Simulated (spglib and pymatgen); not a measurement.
Simulated powder pattern, Co Kα, λ = 1.79026 Å (kinematic, ideal powder, no thermal factors, no anomalous dispersion; the 14 strongest lines at most, above 1 %, up to 2θ = 90°):

```tsv
2θ (°)	I/Imax (%)
35.86	100
38.71	57
38.83	55
44.14	33
46.77	33
51.81	21
60.22	12
66.51	25
70.06	9.1
70.38	17
72.04	22
75.78	21
87.31	9.3
88.51	7.8
```

Task: Pick the candidate that matches the pattern.
(A) Er2CoGe6, Amm2 (No. 38), a = 4.0479 Å, b = 3.9834 Å, c = 21.4095 Å, α = β = γ = 90.00°
(B) Er6CoBi2, P-62m (No. 189), a = b = 8.2523 Å, c = 4.0975 Å, α = β = 90.00°, γ = 120.00°
(C) ErCoSi3, Cmmm (No. 65), a = 3.9207 Å, b = 21.0399 Å, c = 3.9394 Å, α = β = γ = 90.00°
(D) Ho5CoBi2, Pnma (No. 62), a = 12.3154 Å, b = 8.7632 Å, c = 7.9990 Å, α = β = γ = 90.00°

Result: B, Er6CoBi2, P-62m (No. 189), a = b = 8.2523 Å, c = 4.0975 Å, α = β = 90.00°, γ = 120.00°

Other candidates: ErCoSi3, DFT-relaxed, Materials Project mp-1205515; Er2CoGe6, DFT-relaxed, Materials Project mp-1206398; Ho5CoBi2, DFT-relaxed, Materials Project mp-1212341.

Coordinates from mp-1206841 of the Materials Project (computed, not measured). (spglib and pymatgen; tolerance 0.01 Å.)
